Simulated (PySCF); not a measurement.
Series: binary hydrides. Isolated molecules, 0 K electronic values unless said otherwise. Strings in code marks are SMILES.

A: `C`
B: `I`
C: `[BeH2]`
D: `[NaH]`
E: `B`
F: `Br`

Question: Order them by HOMO–LUMO gap (lowest first) at the level PySCF 2.14.0 with PBE-D3(BJ)/def2-TZVP // PBE0-D3(BJ)/def2-TZVP.

Answer: D (2.42 eV), B (5.08 eV), E (5.42 eV), C (5.88 eV), F (6.28 eV), A (10.36 eV)
